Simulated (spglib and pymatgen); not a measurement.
Space group P4/mbm (No. 127); a = 7.447 Å, b = 7.447 Å, c = 3.723 Å, α = 90.00°, β = 90.00°, γ = 90.00°

| atom | site | symmetry | x | y | z |
|---|---|---|---|---|---|
| Dy | 4h | m.2m | 0.1748 | 0.3252 | 0.5000 |
| Cd | 2a | 4/m.. | 0.0000 | 0.0000 | 0.0000 |
| Cu | 4g | m.2m | 0.3799 | 0.1201 | 0.0000 |

The cell is strained by +3 % along [111]; perpendicular directions and fractional coordinates are kept.

### Question
What space group results, and how do the sites split?

### Answer
Monoclinic, point group 2/m (order 4, from 16), Pearson symbol mS20. Sites in one of the equivalent settings:

Space group C2/m (No. 12); a = 10.8130 Å, b = 10.5317 Å, c = 3.7355 Å, α = γ = 90.00°, β = 91.06°

| atom | site | symmetry | x | y | z |
|---|---|---|---|---|---|
| Dy | 4i | m | 0.1748 | 0.5000 | 0.5000 |
| Dy | 4h | 2 | 0.5000 | 0.3252 | 0.5000 |
| Cd | 4e | -1 | 0.2500 | 0.2500 | 0.0000 |
| Cu | 4i | m | 0.1201 | 0.0000 | 0.0000 |
| Cu | 4g | 2 | 0.0000 | 0.3799 | 0.0000 |

The structure is the DFT-relaxed one (GGA, GGA+U or r2SCAN) of Materials Project entry mp-1206555. Analysis: spglib and pymatgen, 0.01 Å.
